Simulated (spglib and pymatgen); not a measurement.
## Ce2SeF4 in R-3m

```cif
data_Ce6F12Se3
_chemical_formula_sum 'Ce6 Se3 F12'
_space_group_name_H-M_alt 'R-3m :H'
_space_group_IT_number 166
_space_group_name_Hall '-R 3 2"'
_cell_length_a 4.13779
_cell_length_b 4.13779
_cell_length_c 22.99499
_cell_angle_alpha 90.000
_cell_angle_beta 90.000
_cell_angle_gamma 120.000
loop_
_atom_site_label
_atom_site_type_symbol
_atom_site_symmetry_multiplicity
_atom_site_Wyckoff_symbol
_atom_site_fract_x
_atom_site_fract_y
_atom_site_fract_z
_atom_site_occupancy
Ce1 Ce 6 c 0.00000 0.00000 0.24345 1
Se1 Se 3 a 0.00000 0.00000 0.00000 1
F1 F 6 c 0.00000 0.00000 0.13894 1
F2 F 6 c 0.00000 0.00000 0.43136 1
```

**Question.** What layers does a cut along (001) meet, and what is the surface unit cell?

**Answer.** Surface mesh 4.138 Å × 4.138 Å, angle 120.0°, area 14.83 Å². The stacking repeats (up to a lateral shift) every 7.665 Å. Layers (atoms within 0.1 Å grouped), per mesh:

```tsv
layer	height (Å)	atoms	gap to next (Å)
1	0.00	Se	2.07
2	2.07	Ce	0.19
3	2.25	F	0.94
4	3.19	F	1.28
5	4.47	F	0.94
6	5.41	F	0.19
7	5.60	Ce	2.07
```

Structure: Materials Project mp-27617, relaxed with DFT. By spglib and pymatgen, symprec 0.01 Å.
